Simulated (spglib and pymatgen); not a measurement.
Space group Pm-3m (No. 221); a = 3.9099 Å, b = 3.9099 Å, c = 3.9099 Å, α = 90.00°, β = 90.00°, γ = 90.00°

| atom | site | symmetry | x | y | z |
|---|---|---|---|---|---|
| Rh | 1b | m-3m | 0.5000 | 0.5000 | 0.5000 |
| Pt | 3d | 4/mm.m | 0.0000 | 0.0000 | 0.5000 |

**Question.** Do the factor-group analysis of the Γ-point phonons.

**Answer.** Point group m-3m, 4 atoms in the primitive cell, 12 modes. Γ = 3T1u + T2u. Acoustic: T1u. IR active: 2T1u. Raman active: none. Silent: T2u. (Labels as in phonopy's character tables, standard setting.)

**Question.** State what symmetry allows for the dielectric, piezoelectric and elastic tensors.

**Answer.** 
```
Item                                                                                    Value
------------------------  -------------------------------------------------------------------
Point group                                                                              m-3m
Centre of inversion                                                                       yes
Chiral (Sohncke) group                                                                     no
Spontaneous polarisation                                                            forbidden
Dielectric tensor                                       1 independent; non-zero ε11, ε22, ε33
Piezoelectric tensor                                                                 all zero
Elastic tensor            3 independent; non-zero C11, C12, C13, C22, C23, C33, C44, C55, C66
```

(Cartesian frame: a along x, b in the xy plane; Voigt indices.)

Coordinates from mp-974395 of the Materials Project (computed, not measured). Worked out with spglib and pymatgen to 0.01 Å.
